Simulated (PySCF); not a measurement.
Gas-phase reaction: 3 SeF4 + 2 NF3 → 3 SeF6 + 2 N

Energies from PySCF (xtb for GFN2), thermal terms from the rigid-rotor harmonic-oscillator model, ideal gas at 1 bar. † marks an energy on the PBE0/def2-TZVP geometry and frequencies; other levels use their own. CCSD(T) freezes the core. Open shells (unrestricted): N (multiplicity 4); the rest are closed-shell singlets. GFN2 has no spin-polarisation term. B3LYP is the form with VWN-RPA correlation. Se: all electrons, no relativistic terms. CCSD(T) isn't extrapolated to the basis-set limit. The harmonic model lacks anharmonicity and excited electronic states, which grow with temperature; levels with a mode under 35 cm⁻¹ are left out. Warning, point group unlike the PBE0 one: SeF4 (GFN2-xTB).

ΔH° and ΔS° at 298 K: B3LYP/def2-TZVP† 268 kJ, -208 J/K; BLYP/def2-TZVP† 449 kJ, -208 J/K; CCSD(T)/def2-SVP† -8 kJ, -208 J/K; GFN2-xTB 1098 kJ, -154 J/K.

**Question.** With the heat capacities included, give log10 K (1 bar) at 500, 600, 1200, 1600, 2000 K from B3LYP/def2-TZVP†, BLYP/def2-TZVP†, CCSD(T)/def2-SVP†, GFN2-xTB.

**Answer.** 
```csv
T (K),B3LYP/def2-TZVP†,BLYP/def2-TZVP†,CCSD(T)/def2-SVP†,GFN2-xTB
500,-38.8,-57.6,-9.8,-122.5
600,-34.0,-49.7,-9.9,-103.2
1200,-21.7,-29.5,-9.6,-54.5
1600,-18.4,-24.3,-9.4,-42.1
2000,-16.4,-21.1,-9.2,-34.6
```
